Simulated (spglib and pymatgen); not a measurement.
**K₂Os(Cl₂O)₂ structure problem**

```yaml
crystal:
  lattice:
    - [-3.61314, 3.61314, 4.39413]
    - [3.61314, -3.61314, 4.39413]
    - [3.61314, 3.61314, -4.39413]
  atoms:
    - { symbol: K, position: [0.75000, 0.25000, 0.50000] }
    - { symbol: K, position: [0.25000, 0.75000, 0.50000] }
    - { symbol: Os, position: [0.00000, 0.00000, 0.00000] }
    - { symbol: Cl, position: [0.76351, 0.76351, 0.52702] }
    - { symbol: Cl, position: [0.23649, 0.23649, 0.47298] }
    - { symbol: Cl, position: [0.76351, 0.23649, 0.00000] }
    - { symbol: Cl, position: [0.23649, 0.76351, 0.00000] }
    - { symbol: O, position: [0.80015, 0.80015, 0.00000] }
    - { symbol: O, position: [0.19985, 0.19985, 0.00000] }
```

Reduce this cell to its standard setting and name the space group.

Tetragonal, point group 4/mmm, Pearson symbol tI18; the primitive cell holds 9 atoms. Sites, in one of the equivalent choices of origin:

Space group I4/mmm (No. 139); a = 7.226 Å, b = 7.226 Å, c = 8.788 Å, α = 90.00°, β = 90.00°, γ = 90.00°

```
atom  site  symmetry       x       y       z
----  ----  --------  ------  ------  ------
K       4d      -4m2  0.0000  0.5000  0.2500
Os      2a     4/mmm  0.0000  0.0000  0.0000
Cl      8h      m.2m  0.2365  0.2365  0.0000
O       4e       4mm  0.0000  0.0000  0.1999
```

Coordinates from mp-23097 of the Materials Project (computed, not measured). (spglib and pymatgen; tolerance 0.01 Å.)
